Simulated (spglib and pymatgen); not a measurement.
This cell was written in a non-standard basis with a shifted origin.

```
CELL_PARAMETERS angstrom
     -5.26758   -13.01290     4.69094
     -5.24723    -7.50018    -0.83456
      3.85449     8.50008    -5.86472
ATOMIC_POSITIONS crystal
  As 0.89497 0.02157 0.35613
  As 0.83991 0.35883 0.35613
  Ge 0.47157 0.18941 0.35613
  Ge 0.26331 0.19099 0.35613
  Re 0.15666 0.06153 0.35613
  Re 0.57822 0.31887 0.35613
```

Reduce this cell to its standard setting and name the space group.

Monoclinic, point group 2/m, Pearson symbol mS12; the primitive cell holds 6 atoms. Sites, in one of the equivalent choices of origin:

Space group C2/m (No. 12); a = 9.191 Å, b = 3.237 Å, c = 7.805 Å, α = 90.00°, β = 120.90°, γ = 90.00°

| atom | site | symmetry | x | y | z |
|---|---|---|---|---|---|
| Re | 4i | m | 0.1605 | 0.0000 | 0.2108 |
| Ge | 4i | m | 0.3967 | 0.0000 | 0.1041 |
| As | 4i | m | 0.1411 | 0.0000 | 0.5275 |

The structure is the DFT-relaxed one (GGA, GGA+U or r2SCAN) of Materials Project entry mp-1219536. Analysis: spglib and pymatgen, 0.01 Å.
